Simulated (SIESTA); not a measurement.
SIESTA run on I (Cm, 4 atoms in the cell): self-consistent single point.

Level of theory: SIESTA with GGA PBE, numerical atomic orbitals DZP, PseudoDojo PBE standard norm-conserving potentials (rewritten from UPF to PSML).

```
I
1.0
    2.40218    -3.64590     0.00000
    2.40218     3.64590     0.00000
    0.00000     0.00000     9.81937
I
4
Direct
  0.84600   0.84600   0.88809
  0.65400   0.65400   0.38300
  0.34600   0.34600   0.61700
  0.15400   0.15400   0.11700
```

Reference input (self-consistent single point, DFT, GGA PBE, numerical atomic orbitals DZP, PseudoDojo PBE standard norm-conserving potentials (rewritten from UPF to PSML)): XC.functional = GGA; XC.authors = PBE; potentials = PseudoDojo PBE standard; PAO.BasisSize = DZP; PAO.EnergyShift = 0.01 Ry; MeshCutoff = 300 Ry; kgrid.MonkhorstPack = 6 6 3; OccupationFunction = FD; ElectronicTemperature = 0.02 eV; MaxSCFIterations = 150; SCF.Mixer.Method = Broyden; SCF.Mixer.Weight = 0.25. This run's input differs from it in these lines:

```diff
@@ -34,3 +34,3 @@
 OccupationFunction           FD
-ElectronicTemperature        0.02 eV
+ElectronicTemperature        0.5 eV
```

Log, with long lists cut:

```
        iscf     Eharris(eV)        E_KS(eV)     FreeEng(eV)     dDmax    Ef(eV) dHmax(eV)
   scf:    1    -1400.993071    -1401.342431    -1402.799139  0.459352 -3.546073  1.368882
   scf:    2    -1401.411995    -1401.394379    -1402.969773  0.051791 -3.699581  0.840924
   scf:    3    -1401.254363    -1401.337535    -1403.046794  0.054021 -3.858168  0.558077
   scf:    4    -1401.187026    -1401.267752    -1403.070534  0.035304 -3.958920  0.098398
   scf:    5    -1401.211366    -1401.240124    -1403.072981  0.009003 -3.986393  0.047589
   [... 6 lines left out ...]
   scf:   12    -1401.234383    -1401.234383    -1403.073220  0.000023 -3.990284  0.000185
   scf:   13    -1401.234385    -1401.234384    -1403.073220  0.000015 -3.990302  0.000156
   scf:   14    -1401.234386    -1401.234385    -1403.073220  0.000011 -3.990320  0.000122
   scf:   15    -1401.234386    -1401.234386    -1403.073220  0.000007 -3.990335  0.000100
SCF Convergence by DM+H criterion
max |DM_out - DM_in|         :     0.0000072574
max |H_out - H_in|      (eV) :     0.0001002056
SCF cycle converged after 15 iterations

Using DM_out to compute the final energy and forces

siesta: E_KS(eV) =            -1401.2344

siesta: E_KS - E_eggbox =     -1401.2344

siesta: Atomic forces (eV/Ang):
     1   -1.060663    0.000000   -1.731939
     2    0.845448   -0.000000   -1.409540
     3   -0.846504    0.000000    1.445408
     4    1.060626    0.000000    1.695366
   Tot   -0.001093    0.000000   -0.000706
   Max    1.731939
   Res    1.065800    sqrt( Sum f_i^2 / 3N )
   Max    1.731939    constrained

Stress tensor Voigt[x,y,z,yz,xz,xy] (kbar):       -6.72       14.85      -42.05       -0.00       -2.93        0.00
(Free)E + p*V (eV/cell)    -1401.8596
   [... lines left out ...]
siesta: FreeEng =     -1403.073220
   [... lines left out ...]
siesta:    -0.004191    0.000000   -0.001826
siesta:     0.000000    0.009269    0.000000
siesta:    -0.001826   -0.000000   -0.026246

siesta: Cell volume =        171.998801 Ang**3

siesta: Pressure (static):
siesta:                Solid            Molecule  Units
siesta:           0.00007685          0.00032952  Ry/Bohr**3
siesta:           0.00705601          0.03025485  eV/Ang**3
siesta:          11.30497293         48.47362076  kBar
```

The run converged in 15 iterations. Against the reference run the free energy falls by 161 meV/atom, the pressure goes from -0.58 to 1.13 GPa, the largest force goes from 1.426 to 2.031 eV/Å and the gap on the mesh goes from 1.109 to 1.240 eV.

The starting cell has typed, rounded lattice constants, without a prior relaxation at this level. Its lattice was rescaled by up to half a per cent. One atom was moved a little off its site on purpose. Spin-orbit coupling is off. Values carry the incompleteness of an atom-centred basis. Forces in this geometry exceed 1 eV/Å.
